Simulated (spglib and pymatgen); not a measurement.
Eu(BRu)4 in I4₁/acd

```cif
data_B32Eu8Ru32
_chemical_formula_sum 'Eu8 B32 Ru32'
_space_group_name_H-M_alt 'I41/acd :1'
_space_group_IT_number 142
_space_group_name_Hall 'I 4bw 2aw -1bw'
_cell_length_a 7.52660
_cell_length_b 7.52660
_cell_length_c 15.13068
_cell_angle_alpha 90.000
_cell_angle_beta 90.000
_cell_angle_gamma 90.000
loop_
_atom_site_label
_atom_site_type_symbol
_atom_site_symmetry_multiplicity
_atom_site_Wyckoff_symbol
_atom_site_fract_x
_atom_site_fract_y
_atom_site_fract_z
_atom_site_occupancy
Eu1 Eu 8 b 0.00000 0.00000 0.25000 1
B1 B 32 g 0.16935 0.13851 0.08123 1
Ru1 Ru 32 g 0.11403 0.35140 0.18807 1
```

**Question.** What layers does a cut along (001) meet, and what is the surface unit cell?

**Answer.** Surface mesh 7.527 Å × 7.527 Å, angle 90.0°, area 56.65 Å². The stacking repeats (up to a lateral shift) every 7.565 Å. Layers (atoms within 0.1 Å grouped), per mesh:

| layer | height (Å) | atoms | gap to next (Å) |
|---|---|---|---|
| 1 | 0.00 | B4 | 0.29 |
| 2 | 0.29 | Ru4 | 0.94 |
| 3 | 1.23 | Eu2 | 0.94 |
| 4 | 2.17 | Ru4 | 0.29 |
| 5 | 2.46 | B4 | 1.32 |
| 6 | 3.78 | B4 | 0.29 |
| 7 | 4.07 | Ru4 | 0.94 |
| 8 | 5.01 | Eu2 | 0.94 |
| 9 | 5.95 | Ru4 | 0.29 |
| 10 | 6.24 | B4 | 1.32 |

Coordinates from mp-1199986 of the Materials Project (computed, not measured). Worked out with spglib and pymatgen to 0.01 Å.
